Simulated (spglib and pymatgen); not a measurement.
Space group Cmc2₁ (No. 36); a = 4.658 Å, b = 17.521 Å, c = 7.261 Å, α = β = γ = 90.00°

| atom | site | symmetry | x | y | z |
|---|---|---|---|---|---|
| Yb | 4a | m.. | 0.0000 | 0.4790 | 0.2210 |
| Yb | 4a | m.. | 0.0000 | 0.6974 | 0.0307 |
| Cd | 4a | m.. | 0.0000 | 0.0986 | 0.3953 |
| Sb | 4a | m.. | 0.0000 | 0.3207 | 0.0120 |
| Sb | 4a | m.. | 0.0000 | 0.0680 | 0.9985 |

**Question.** How many optical modes are there at Γ, of which symmetry, and which show in IR and Raman spectra?

**Answer.** Point group mm2, 10 atoms in the primitive cell, 30 modes. Γ = 10A1 + 5A2 + 5B1 + 10B2. Acoustic: A1 + B1 + B2. IR active: 9A1 + 4B1 + 9B2. Raman active: 9A1 + 5A2 + 4B1 + 9B2. Silent: none. (Labels as in phonopy's character tables, standard setting.)

The structure is the DFT-relaxed one (GGA, GGA+U or r2SCAN) of Materials Project entry mp-569106. Worked out with spglib and pymatgen to 0.01 Å.
